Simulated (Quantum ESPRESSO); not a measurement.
# Input and output of a self-consistent single point for RbBr (Fm-3m, 2 atoms in the cell) (Quantum ESPRESSO)

Method of the run: PBE, GBRV 1.5 ultrasoft (PBE) pseudopotentials (plane waves; Quantum ESPRESSO).

Input as run:

```fortran
&control
    calculation = 'scf'
    prefix = 'run'
    outdir = './out'
    pseudo_dir = './'
    tprnfor = .true.
    tstress = .true.
/
&system
    ibrav = 0
    nat = 2
    ntyp = 2
    ecutwfc = 40
    ecutrho = 200
    occupations = 'fixed'
    nbnd = 12
/
&electrons
    conv_thr = 1.0d-9
    mixing_beta = 0.3
/
ATOMIC_SPECIES
Rb    85.4678  rb_pbe_v1.uspp.F.UPF
Br    79.9040  br_pbe_v1.4.uspp.F.UPF
ATOMIC_POSITIONS crystal
Rb    0.0000000000    0.0000000000    0.0000000000
Br    0.5000000000    0.5000000000    0.5000000000
K_POINTS automatic
4 4 4  0 0 0
CELL_PARAMETERS bohr
   0.0000000000     6.5307990004     6.5307990004
   6.5307990004     0.0000000000     6.5307990004
   6.5307990004     6.5307990004     0.0000000000
```

Log, with long lists cut:

```
     Message from routine setup:
     using ibrav=0 with symmetry is DISCOURAGED, use correct ibrav instead
     G-vector sticks info
     --------------------
     sticks:   dense  smooth     PW     G-vecs:    dense   smooth      PW
     Sum        1165     955    283                26565    19027    3071

     bravais-lattice index     =            0
     lattice parameter (alat)  =       9.2359  a.u.
     unit-cell volume          =     557.0946 (a.u.)^3
     number of atoms/cell      =            2
     number of atomic types    =            2
     number of electrons       =        16.00
     number of Kohn-Sham states=           12
     kinetic-energy cutoff     =      40.0000  Ry
     charge density cutoff     =     200.0000  Ry
     scf convergence threshold =      1.0E-09
     mixing beta               =       0.3000
     number of iterations used =            8  plain     mixing
     Exchange-correlation=  SLA  PW   PBX  PBC
                           (   1   4   3   4   0   0   0)

     crystal axes: (cart. coord. in units of alat)
               a(1) = (   0.000000   0.707107   0.707107 )
               a(2) = (   0.707107   0.000000   0.707107 )
               a(3) = (   0.707107   0.707107   0.000000 )

     reciprocal axes: (cart. coord. in units 2 pi/alat)
               b(1) = ( -0.707107  0.707107  0.707107 )
               b(2) = (  0.707107 -0.707107  0.707107 )
               b(3) = (  0.707107  0.707107 -0.707107 )

     ./rb_pbe_v1.uspp.F.UPF
     Pseudo is Ultrasoft + core correction, Zval =  9.0
     Using radial grid of  881 points,  6 beta functions with:
     Q(r) pseudized with  8 coefficients,  rinner =    1.900   1.900   1.900
                                                       1.900   1.900

     ./br_pbe_v1.4.uspp.F.UPF
     Pseudo is Ultrasoft + core correction, Zval =  7.0
     Using radial grid of  879 points,  6 beta functions with:
     Q(r) pseudized with  8 coefficients,  rinner =    1.100   1.100   1.100
                                                       1.100   1.100

     atomic species   valence    mass     pseudopotential
     Rb                9.00    85.46780     Rb( 1.00)
     Br                7.00    79.90400     Br( 1.00)

     48 Sym. Ops., with inversion, found

   Cartesian axes

     site n.     atom                  positions (alat units)
         1        Rb     tau(   1) = (   0.0000000   0.0000000   0.0000000  )
         2        Br     tau(   2) = (   0.7071068   0.7071068   0.7071068  )

     number of k points=     8
                       cart. coord. in units 2pi/alat
        k(    1) = (   0.0000000   0.0000000   0.0000000), wk =   0.0312500
        k(    2) = (   0.1767767   0.1767767  -0.1767767), wk =   0.2500000
        k(    3) = (  -0.3535534  -0.3535534   0.3535534), wk =   0.1250000
   [... 5 lines left out ...]

     Dense  grid:    26565 G-vectors     FFT dimensions: (  45,  45,  45)

     Smooth grid:    19027 G-vectors     FFT dimensions: (  40,  40,  40)

     Initial potential from superposition of free atoms

     starting charge      15.4945, renormalised to      16.0000

     negative rho (up, down):  7.470E-02 0.000E+00

     Self-consistent Calculation

     iteration #  1     ecut=    40.00 Ry     beta= 0.30
     Davidson diagonalization with overlap
     ethr =  1.00E-02,  avg # of iterations =  3.2

     Threshold (ethr) on eigenvalues was too large:
     Diagonalizing with lowered threshold

     Davidson diagonalization with overlap
     ethr =  4.33E-04,  avg # of iterations =  2.0

     negative rho (up, down):  7.333E-02 0.000E+00

     total energy              =    -100.26596534 Ry
     estimated scf accuracy    <       0.07177958 Ry

     iteration #  2     ecut=    40.00 Ry     beta= 0.30
     Davidson diagonalization with overlap
     ethr =  4.49E-04,  avg # of iterations =  1.9

     negative rho (up, down):  7.251E-02 0.000E+00

     total energy              =    -100.26020685 Ry
     estimated scf accuracy    <       0.01759562 Ry

     iteration #  3     ecut=    40.00 Ry     beta= 0.30
     Davidson diagonalization with overlap
     ethr =  1.10E-04,  avg # of iterations =  3.8

     negative rho (up, down):  7.295E-02 0.000E+00

     total energy              =    -100.26312083 Ry
     estimated scf accuracy    <       0.00161697 Ry

   [... 5 blocks of this kind left out ...]

     iteration #  9     ecut=    40.00 Ry     beta= 0.30
     Davidson diagonalization with overlap
     ethr =  1.97E-11,  avg # of iterations =  4.2

     negative rho (up, down):  7.272E-02 0.000E+00

     total energy              =    -100.26329209 Ry
     estimated scf accuracy    <          5.8E-09 Ry

     iteration # 10     ecut=    40.00 Ry     beta= 0.30
     Davidson diagonalization with overlap
     ethr =  1.97E-11,  avg # of iterations =  2.0

     negative rho (up, down):  7.272E-02 0.000E+00

     End of self-consistent calculation

          k = 0.0000 0.0000 0.0000 (  2421 PWs)   bands (ev):

   -23.3703 -11.0511  -7.4406  -7.4406  -7.4406   1.1047   1.1047   1.1047
     5.4060   8.3822   8.3822   8.3822

          k = 0.1768 0.1768-0.1768 (  2385 PWs)   bands (ev):

   -23.3662 -11.0697  -7.4444  -7.4444  -7.4201   0.5700   0.9322   0.9322
     6.6466   8.2346   9.0854   9.0854

   [... 6 blocks of this kind left out ...]

     highest occupied, lowest unoccupied level (ev):     1.1047    5.4060

!    total energy              =    -100.26329210 Ry
     estimated scf accuracy    <          1.6E-10 Ry

     The total energy is the sum of the following terms:
     one-electron contribution =     -19.79721398 Ry
     hartree contribution      =      14.99431641 Ry
     xc contribution           =     -39.31577782 Ry
     ewald contribution        =     -56.14461672 Ry

     convergence has been achieved in  10 iterations

     negative rho (up, down):  7.272E-02 0.000E+00

     Forces acting on atoms (cartesian axes, Ry/au):

     atom    1 type  1   force =     0.00000000    0.00000000    0.00000000
     atom    2 type  2   force =     0.00000000    0.00000000    0.00000000

     Total force =     0.000000     Total SCF correction =     0.000000

     negative rho (up, down):  7.272E-02 0.000E+00
          total   stress  (Ry/bohr**3)                   (kbar)     P=        5.83
   0.00003964   0.00000000   0.00000000            5.83        0.00        0.00
   0.00000000   0.00003964   0.00000000            0.00        5.83        0.00
   0.00000000   0.00000000   0.00003964            0.00        0.00        5.83

   JOB DONE.
```

The run converged in 10 iterations.

The starting cell comes from a database of computed structures (which also holds hypothetical and non-ambient phases and stackings), without a prior relaxation at this level.
